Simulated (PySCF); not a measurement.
Gas-phase reaction: 3 C2H2 (acetylene) + 3 C3H8 → 5 C3H6 (cyclic)

Energies from PySCF (xtb for GFN2), thermal terms from the rigid-rotor harmonic-oscillator model, ideal gas at 1 bar. 'Table' is the NASA 1993 thermochemical table (part measured, part estimated). † marks an energy on the PBE0/def2-TZVP geometry and frequencies; other levels use their own. MP2 and CCSD(T) freeze the core. 6-31G* has spherical d functions here. All species are closed-shell singlets. B3LYP is the form with VWN-RPA correlation. MP2 isn't extrapolated to the basis-set limit; its ΔH°(298 K) is -150.4 kJ in def2-SVP and -128.7 kJ in def2-TZVPP. CCSD(T) isn't extrapolated to the basis-set limit; its ΔH°(298 K) is -124.8 kJ in def2-SVP and -101.3 kJ in def2-TZVPP. The harmonic model lacks anharmonicity and excited electronic states, which grow with temperature; levels with a mode under 35 cm⁻¹ are left out. Internal rotation in C3H8 is treated as a harmonic vibration of one conformer, which makes the entropy rough.

```json
[
 {"level": "table", "ΔH°(298 K), kJ": "-104.1", "minus table": "-", "ΔG°(1000 K), kJ": "143.1"},
 {"level": "B3LYP/6-31G*", "ΔH°(298 K), kJ": "-152.8", "minus table": "-48.7", "ΔG°(1000 K), kJ": "92.9"},
 {"level": "B3LYP/def2-TZVP†", "ΔH°(298 K), kJ": "-96.0", "minus table": "8.1", "ΔG°(1000 K), kJ": "145.2"},
 {"level": "BLYP/def2-TZVP†", "ΔH°(298 K), kJ": "-47.8", "minus table": "56.3", "ΔG°(1000 K), kJ": "193.5"},
 {"level": "CCSD(T)/def2-TZVPP†", "ΔH°(298 K), kJ": "-101.3", "minus table": "2.8", "ΔG°(1000 K), kJ": "140.0"},
 {"level": "GFN2-xTB", "ΔH°(298 K), kJ": "-289.2", "minus table": "-185.1", "ΔG°(1000 K), kJ": "-37.7"},
 {"level": "HF/def2-TZVP†", "ΔH°(298 K), kJ": "-58.2", "minus table": "45.9", "ΔG°(1000 K), kJ": "183.1"},
 {"level": "M06-2X/def2-TZVP†", "ΔH°(298 K), kJ": "-184.0", "minus table": "-79.9", "ΔG°(1000 K), kJ": "57.3"},
 {"level": "MP2/def2-TZVPP†", "ΔH°(298 K), kJ": "-128.7", "minus table": "-24.6", "ΔG°(1000 K), kJ": "112.5"},
 {"level": "r2SCAN/def2-TZVP†", "ΔH°(298 K), kJ": "-183.2", "minus table": "-79.1", "ΔG°(1000 K), kJ": "58.1"},
 {"level": "ωB97M-V/def2-TZVP†", "ΔH°(298 K), kJ": "-149.3", "minus table": "-45.2", "ΔG°(1000 K), kJ": "91.9"},
 {"level": "ωB97X-V/def2-TZVP†", "ΔH°(298 K), kJ": "-199.6", "minus table": "-95.5", "ΔG°(1000 K), kJ": "41.7"}
]
```
